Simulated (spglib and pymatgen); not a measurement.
Simulated powder pattern, Fe Kα, λ = 1.93735 Å (kinematic, ideal powder, no thermal factors, no anomalous dispersion; the 14 strongest lines at most, above 1 %, up to 2θ = 90°):

| 2θ (°) | I/Imax (%) |
|---|---|
| 18.12 | 49 |
| 18.40 | 100 |
| 22.20 | 82 |
| 36.00 | 57 |
| 36.42 | 57 |
| 36.60 | 52 |
| 36.71 | 57 |
| 36.83 | 67 |
| 37.14 | 64 |
| 48.05 | 55 |
| 48.16 | 51 |
| 56.41 | 52 |
| 57.11 | 58 |
| 58.05 | 53 |

Question: Which structure gives this pattern?
A) RbCdBr3, Pnma (No. 62), a = 9.5509 Å, b = 4.2474 Å, c = 15.7928 Å, α = β = γ = 90.00°
B) RbCaBr3, Pnma (No. 62), a = 9.6926 Å, b = 4.3779 Å, c = 16.0947 Å, α = β = γ = 90.00°
C) RbBi2Br7, P-1 (No. 2), a = 7.6363 Å, b = 9.6851 Å, c = 10.5541 Å, α = 75.91°, β = 84.18°, γ = 76.79°
D) RbBiF4, Fd-3m, origin choice 1 (No. 227), a = b = c = 12.0719 Å, α = β = γ = 90.00°

Answer: C, RbBi2Br7, P-1 (No. 2), a = 7.6363 Å, b = 9.6851 Å, c = 10.5541 Å, α = 75.91°, β = 84.18°, γ = 76.79°

Other candidates: RbCdBr3, DFT-relaxed, Materials Project mp-27400; RbBiF4, DFT-relaxed, Materials Project mp-615746; RbCaBr3, DFT-relaxed, Materials Project mp-998536.

Structure: Materials Project mp-1105176, relaxed with DFT. Worked out with spglib and pymatgen to 0.01 Å.
